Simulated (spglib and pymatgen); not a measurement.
Simulated powder pattern, Cu Kα, λ = 1.54184 Å (kinematic, ideal powder, no thermal factors, no anomalous dispersion; the 14 strongest lines at most, above 1 %, up to 2θ = 90°):

```json
[
 {"2θ (°)": "23.82", "I/Imax (%)": "70"},
 {"2θ (°)": "25.09", "I/Imax (%)": "39"},
 {"2θ (°)": "26.97", "I/Imax (%)": "50"},
 {"2θ (°)": "34.87", "I/Imax (%)": "30"},
 {"2θ (°)": "41.89", "I/Imax (%)": "87"},
 {"2θ (°)": "45.37", "I/Imax (%)": "100"},
 {"2θ (°)": "48.76", "I/Imax (%)": "15"},
 {"2θ (°)": "49.45", "I/Imax (%)": "65"},
 {"2θ (°)": "50.53", "I/Imax (%)": "22"},
 {"2θ (°)": "63.45", "I/Imax (%)": "19"},
 {"2θ (°)": "71.02", "I/Imax (%)": "16"},
 {"2θ (°)": "78.96", "I/Imax (%)": "32"},
 {"2θ (°)": "82.01", "I/Imax (%)": "13"},
 {"2θ (°)": "86.00", "I/Imax (%)": "15"}
]
```

Task: To which candidate does the pattern belong?
(A) CrF6, R-3, hexagonal axes (No. 148), a = b = 4.8048 Å, c = 13.1077 Å, α = β = 90.00°, γ = 120.00°
(B) CrRh3, Pm-3m (No. 221), a = b = c = 3.7906 Å, α = β = γ = 90.00°
(C) Be2Cr, P6₃/mmc (No. 194), a = b = 4.3134 Å, c = 7.0995 Å, α = β = 90.00°, γ = 120.00°
(D) BeS, F-43m (No. 216), a = b = c = 4.8703 Å, α = β = γ = 90.00°

Result: C, Be2Cr, P6₃/mmc (No. 194), a = b = 4.3134 Å, c = 7.0995 Å, α = β = 90.00°, γ = 120.00°

Other candidates: CrRh3, DFT-relaxed, Materials Project mp-12585; CrF6, DFT-relaxed, Materials Project mp-1391848; BeS, DFT-relaxed, Materials Project mp-422.

Coordinates from mp-30438 of the Materials Project (computed, not measured). (spglib and pymatgen; tolerance 0.01 Å.)
